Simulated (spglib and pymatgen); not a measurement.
Space group P-62m (No. 189); a = b = 7.5967 Å, c = 3.9621 Å, α = β = 90.00°, γ = 120.00°

```tsv
atom	site	symmetry	x	y	z
Ho	3f	m2m	0.0000	0.6013	0.0000
Bi	3g	m2m	0.7334	0.7334	0.5000
Rh	2d	-6..	0.3333	0.6667	0.5000
Rh	1a	-62m	0.0000	0.0000	0.0000
```

In the conventional cell, repeated periodically, the Rh atom at (0.3333, 0.6667, 0.5000) of the first cell is removed; no atom relaxes.

Task: Which space group has the crystal after this change?

Result: Hexagonal, point group -6 (order 6, from 12), Pearson symbol hP8. Sites in one of the equivalent settings:

Space group P-6 (No. 174); a = b = 7.597 Å, c = 3.962 Å, α = β = 90.00°, γ = 120.00°

| atom | site | symmetry | x | y | z |
|---|---|---|---|---|---|
| Ho | 3j | m.. | 0.0000 | 0.6013 | 0.0000 |
| Bi | 3k | m.. | 0.7334 | 0.7334 | 0.5000 |
| Rh | 1f | -6.. | 0.6667 | 0.3333 | 0.5000 |
| Rh | 1a | -6.. | 0.0000 | 0.0000 | 0.0000 |

Coordinates from mp-1205953 of the Materials Project (computed, not measured). Analysis: spglib and pymatgen, 0.01 Å.
